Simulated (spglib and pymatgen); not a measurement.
Cs2H4Pt: one structure

An unreduced description of a crystal follows.

```
Cs2H4Pt
1.0
   -0.74899     6.05165    -6.41672
    0.13194   -10.56878     2.22861
   -6.88661     6.14457    -5.61267
Cs H Pt
4 8 2
Direct
  0.48010   0.47609   0.15168
  0.48010   0.97609   0.65168
  0.98010   0.97609   0.65168
  0.98010   0.47609   0.15168
  0.91660   0.97609   0.15168
  0.35284   0.78746   0.34031
  0.04360   0.47609   0.65168
  0.54360   0.97609   0.15168
  0.10736   0.16472   0.96305
  0.23010   0.66472   0.84031
  0.23010   0.28746   0.46305
  0.41660   0.47609   0.65168
  0.73010   0.97609   0.15168
  0.23010   0.47609   0.65168
```

Q: Reduce this cell to its standard setting and name the space group.

A: Tetragonal, point group 4/mmm, Pearson symbol tP14; the primitive cell holds 14 atoms. Sites, in one of the equivalent choices of origin:

Space group P4₂/mnm (No. 136); a = b = 6.1908 Å, c = 8.8520 Å, α = β = γ = 90.00°

```tsv
atom	site	symmetry	x	y	z
Cs	4d	-4..	0.0000	0.5000	0.2500
H	4e	2.mm	0.0000	0.0000	0.1865
H	4f	m.2m	0.1886	0.1886	0.0000
Pt	2a	m.mm	0.0000	0.0000	0.0000
```

Structure: Materials Project mp-643010, relaxed with DFT. By spglib and pymatgen, symprec 0.01 Å.
